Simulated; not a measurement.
C2H2, SMILES [C]=C (connectivity only; charge and spin as stated), neutral, multiplicity 1.

Geometry optimised at PBE0-D3(BJ)/def2-TZVPD. The isomer is the one that the SMILES or the coordinates give; other isomers of the formula were not compared.

Two levels are set side by side: PBE/def2-TZVPD and PBE0/def2-TZVPD. Energy differences of separate SCF runs at the same geometry; the states with an electron removed or added have multiplicity 2 and 2. Differences are taken from unrounded values.

```
quantity                            PBE0    PBE  PBE minus PBE0
---------------------------------  -----  -----  --------------
vertical ionisation energy (eV)    11.18  11.12           -0.06
vertical electron affinity (eV)     0.48   0.49            0.01
vertical singlet–triplet gap (eV)   1.82   1.91            0.10
```
